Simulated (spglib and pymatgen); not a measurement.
LuAl₃Ni₂: a form to analyse

The cell below is in an arbitrary setting: basis, origin, orientation and order of atoms are not standard.

```
CELL_PARAMETERS angstrom
     -4.43157     7.67571    -4.02255
     13.29472    -7.67571     4.02255
      8.86315     0.00000    -4.02255
ATOMIC_POSITIONS crystal
  Al 0.58811 0.54684 0.80030
  Al 0.39595 0.95076 0.39638
  Al 0.29007 0.54684 0.09834
  Al 0.99203 0.24880 0.59834
  Al 0.49203 0.24880 0.09834
  Al 0.88615 0.84488 0.80030
  Al 0.69399 0.95076 0.09834
  Al 0.09791 0.65272 0.39638
  Al 0.99203 0.74880 0.09834
  Lu 0.32536 0.24880 0.76501
  Lu 0.65870 0.24880 0.43167
  Lu 0.49203 0.74880 0.59834
  Ni 0.39521 0.29070 0.23707
  Ni 0.58886 0.20689 0.95961
  Ni 0.31140 0.74880 0.77898
  Ni 0.76949 0.20689 0.77898
  Ni 0.67267 0.74880 0.41771
  Ni 0.21457 0.29070 0.41771
```

Question: What is the symmetry of this crystal? Give space group, standard cell and sites.

Answer: Hexagonal, point group 6/mmm, Pearson symbol hP18; the primitive cell holds 18 atoms. Sites, in one of the equivalent choices of origin:

Space group P6/mmm (No. 191); a = 8.8631 Å, b = 8.8631 Å, c = 4.0225 Å, α = 90.00°, β = 90.00°, γ = 120.00°

```tsv
atom	site	symmetry	x	y	z
Lu	1a	6/mmm	0.0000	0.0000	0.0000
Lu	2d	-6m2	0.3333	0.6667	0.5000
Al	3f	mmm	0.0000	0.5000	0.0000
Al	6k	m2m	0.2980	0.2980	0.5000
Ni	6l	mm2	0.1806	0.3613	0.0000
```

Structure: Materials Project mp-1189515, relaxed with DFT. By spglib and pymatgen, symprec 0.01 Å.
